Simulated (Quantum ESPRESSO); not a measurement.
Troubleshooting Quantum ESPRESSO: a failed run on Mg₆NbCo (Amm2, 8 atoms in the cell). The aim is a self-consistent single point with DFT, PBEsol, plane waves, SSSP 1.1.2 efficiency (PBE) pseudopotentials.

Cell that was meant: a = 4.8189 Å, b = 6.2048 Å, c = 6.2048 Å, α = 55.71°, β = 90.00°, γ = 90.00°.

Part of the input:

```fortran
   4.8188900000     0.0000000000     0.0000000000
   0.0000000000     2.8990000000     5.4858850000
   0.0000000000    -2.8990000000     5.4858850000
ATOMIC_POSITIONS {crystal}
Mg    0.5000000000    0.3022990000    0.9719080000
Mg    0.5000000000   -0.3022990000    0.9719080000
Mg    0.0000000000    0.3001700000    1.3300070000
Mg    0.0000000000   -0.3001700000    1.3300070000
Mg    0.0000000000    0.0000000000    0.6996000000
Mg    0.0000000000    0.0000000000    1.8829340000
Nb    0.5000000000    0.0000000000    1.5457820000
Co    0.5000000000    0.0000000000    0.3751520000
K_POINTS {automatic}
5 5 5  0 0 0
```

The program printed (abridged):

```
     Self-consistent Calculation

     iteration #  1     ecut=    50.00 Ry     beta= 0.20

     total energy              =    -816.23189988 Ry
     estimated scf accuracy    <       0.91925085 Ry

     total magnetization       =     0.85 Bohr mag/cell
     absolute magnetization    =     1.00 Bohr mag/cell

     iteration #  2     ecut=    50.00 Ry     beta= 0.20

     total energy              =    -816.41613097 Ry
     estimated scf accuracy    <       0.33266898 Ry

     total magnetization       =     0.54 Bohr mag/cell
     absolute magnetization    =     0.71 Bohr mag/cell

   [... lines left out ...]

     negative rho (up, down):  0.000E+00 7.868E-03

     total energy              =    -816.54597673 Ry
     estimated scf accuracy    <       0.06339802 Ry

     total magnetization       =     0.46 Bohr mag/cell
     absolute magnetization    =     0.76 Bohr mag/cell

     iteration #  5     ecut=    50.00 Ry     beta= 0.20

 %%%%%%%%%%%%%%%%%%%%%%%%%%%%%%%%%%%%%%%%%%%%%%%%%%%%%%%%%%%%%%%%%%%%%%%%%%%%%%
     Error in routine cdiaghg (94):
     S matrix not positive definite
 %%%%%%%%%%%%%%%%%%%%%%%%%%%%%%%%%%%%%%%%%%%%%%%%%%%%%%%%%%%%%%%%%%%%%%%%%%%%%%

     stopping ...
```

Question: From the messages shown, name the fault and mend the input.

Answer: The fault is fractional and Cartesian coordinates mixed up; here the program stops on it instead of giving results. To fix it, make label and numbers agree, by changing either. The program stopped with an error at about iteration 5.

An input that runs soundly differs in these lines (not the only fix; some lines may just follow from the change or write a value another way):
```diff
-ATOMIC_POSITIONS {crystal}
-Mg    0.5000000000    0.3022990000    0.9719080000
-Mg    0.5000000000   -0.3022990000    0.9719080000
-Mg    0.0000000000    0.3001700000    1.3300070000
-Mg    0.0000000000   -0.3001700000    1.3300070000
-Mg    0.0000000000    0.0000000000    0.6996000000
-Mg    0.0000000000    0.0000000000    1.8829340000
-Nb    0.5000000000    0.0000000000    1.5457820000
-Co    0.5000000000    0.0000000000    0.3751520000
+ATOMIC_POSITIONS {alat}
+Mg    0.5000000000    0.3022993884    0.9719083565
+Mg    0.5000000000   -0.3022993884    0.9719083565
+Mg    0.0000000000    0.3001697569    1.3300074178
+Mg    0.0000000000   -0.3001697569    1.3300074178
+Mg    0.0000000000    0.0000000000    0.6996000672
+Mg    0.0000000000    0.0000000000    1.8829344081
+Nb    0.5000000000    0.0000000000    1.5457821383
+Co    0.5000000000    0.0000000000    0.3751524818
```

With that input, the run converged in 30 iterations: free energy E − TS -11219.4629 eV; Fermi level (on the code's own zero) 6.46 eV; pressure -1.83 GPa; largest force (vector length) 0.061 eV/Å; size of the cell's spin moment 0.74 μB (DFT, PBEsol, plane waves, SSSP 1.1.2 efficiency (PBE) pseudopotentials).

On the sound input: the starting cell comes from a database of computed structures (which also holds hypothetical and non-ambient phases and stackings), without a prior relaxation at this level. With one magnetic atom in the cell only a parallel order is possible.
